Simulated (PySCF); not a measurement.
Gas-phase reaction: 3 GaCl + 3 H2 → Ga2H6 + GaCl3

Method: PySCF energies plus ideal-gas RRHO corrections (1 bar). † marks an energy on the PBE0/def2-TZVP geometry and frequencies; other levels use their own. MP2 and CCSD(T) freeze the core. 6-31G* has spherical d functions here. All species are closed-shell singlets. B3LYP is the form with VWN-RPA correlation. Ga: all electrons, no relativistic terms. Ga2H6: computed as isolated molecules; such fragments, hydroxides, amides, oligomers or adducts are transient or little studied in the gas. MP2 isn't extrapolated to the basis-set limit; its ΔH°(298 K) is -152.4 kJ in def2-SVP and -134.7 kJ in def2-TZVPP. CCSD(T) isn't extrapolated to the basis-set limit; its ΔH°(298 K) is -117.9 kJ in def2-SVP and -118.0 kJ in def2-TZVPP. The harmonic model lacks anharmonicity and excited electronic states, which grow with temperature; levels with a mode under 35 cm⁻¹ are left out.

ΔH° and ΔS° at 298 K: B3LYP/6-31G* 45 kJ, -487 J/K; CCSD(T)/def2-SVP† -118 kJ, -489 J/K; MP2/def2-SVP† -152 kJ, -489 J/K; MP2/def2-TZVPP† -135 kJ, -489 J/K; PBE/def2-SVP -73 kJ, -487 J/K.

With the heat capacities included, give log10 K (1 bar) at 600, 1200, 1600, 1800, 2500 K from B3LYP/6-31G*, CCSD(T)/def2-SVP†, MP2/def2-SVP†, MP2/def2-TZVPP†, PBE/def2-SVP.


```tsv
T (K)	B3LYP/6-31G*	CCSD(T)/def2-SVP†	MP2/def2-SVP†	MP2/def2-TZVPP†	PBE/def2-SVP
600	-29.5	-15.5	-12.5	-14.0	-19.3
1200	-27.4	-20.5	-19.0	-19.8	-22.3
1600	-26.7	-21.6	-20.5	-21.0	-22.9
1800	-26.4	-21.9	-20.9	-21.4	-23.0
2500	-25.6	-22.4	-21.7	-22.1	-23.1
```
